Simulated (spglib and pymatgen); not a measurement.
```yaml
crystal:
  lattice:
    - [11.21184, 0.00000, 0.00000]
    - [0.00000, 3.38493, 0.00000]
    - [0.00000, 0.00000, 5.27240]
  atoms:
    - { symbol: Li, position: [0.56568, 0.25000, 0.09873] }
    - { symbol: Li, position: [0.43432, 0.75000, 0.90127] }
    - { symbol: Li, position: [0.93432, 0.75000, 0.59873] }
    - { symbol: Li, position: [0.06568, 0.25000, 0.40127] }
    - { symbol: Tb, position: [0.35953, 0.25000, 0.45244] }
    - { symbol: Tb, position: [0.64047, 0.75000, 0.54756] }
    - { symbol: Tb, position: [0.14047, 0.75000, 0.95244] }
    - { symbol: Tb, position: [0.85953, 0.25000, 0.04756] }
    - { symbol: O, position: [0.70401, 0.25000, 0.30578] }
    - { symbol: O, position: [0.29599, 0.75000, 0.69422] }
    - { symbol: O, position: [0.79599, 0.75000, 0.80578] }
    - { symbol: O, position: [0.20401, 0.25000, 0.19422] }
    - { symbol: O, position: [0.02623, 0.25000, 0.75559] }
    - { symbol: O, position: [0.97377, 0.75000, 0.24441] }
    - { symbol: O, position: [0.47377, 0.75000, 0.25559] }
    - { symbol: O, position: [0.52623, 0.25000, 0.74441] }
```

Compute the reciprocal basis b1, b2, b3 (a_i·b_j = 2π δ_ij).

rows in 1/Å:
```
0.5604  0.0000  0.0000
0.0000  1.8562  0.0000
0.0000  0.0000  1.1917
```

Zone volume 1.240 Å⁻³.

Reduce the Γ-centred 4×13×8 Monkhorst–Pack mesh by symmetry and time reversal: how many points are left?

105 of 416.

Structure: Materials Project mp-7137, relaxed with DFT. Analysis: spglib and pymatgen, 0.01 Å.
